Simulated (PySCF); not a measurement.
Gas-phase reaction: 2 PbCl₂ + 2 O → Pb₂O₂ + 2 Cl₂

Computed with PySCF and rigid-rotor harmonic-oscillator thermochemistry at 1 bar. † marks an energy on the PBE0/def2-TZVP geometry and frequencies. MP2 and CCSD(T) freeze the core. Open shells (unrestricted): O (multiplicity 3); the rest are closed-shell singlets. Spin-orbit splitting is ignored; it lowers the true energy and changes the entropy of O. Pb: scalar-relativistic def2 core potential, no spin-orbit coupling. Pb₂O₂: computed as isolated molecules; such fragments, hydroxides, amides, oligomers or adducts are transient or little studied in the gas. MP2 isn't extrapolated to the basis-set limit. CCSD(T) isn't extrapolated to the basis-set limit. Warning, large T1 diagnostic: Pb₂O₂ (CCSD(T)/def2-SVP†).

```json
[
 {"level": "CCSD(T)/def2-SVP†", "ΔH°(298 K), kJ": "-118"},
 {"level": "HF/def2-TZVP†", "ΔH°(298 K), kJ": "[?]"},
 {"level": "M06-2X/def2-TZVP†", "ΔH°(298 K), kJ": "[?]"},
 {"level": "MP2/def2-TZVPP†", "ΔH°(298 K), kJ": "-288"},
 {"level": "PBE/def2-TZVP†", "ΔH°(298 K), kJ": "[?]"},
 {"level": "PBE0/def2-SVP†", "ΔH°(298 K), kJ": "-126"},
 {"level": "r2SCAN/def2-TZVP†", "ΔH°(298 K), kJ": "[?]"},
 {"level": "LDA/def2-TZVP†", "ΔH°(298 K), kJ": "-507"},
 {"level": "ωB97M-V/def2-TZVP†", "ΔH°(298 K), kJ": "-231"}
]
```

**Question.** Complete the blanks.

**Answer.** 
- HF/def2-TZVP†, ΔH°(298 K), kJ: 328
- M06-2X/def2-TZVP†, ΔH°(298 K), kJ: -211
- PBE/def2-TZVP†, ΔH°(298 K), kJ: -321
- r2SCAN/def2-TZVP†, ΔH°(298 K), kJ: -227
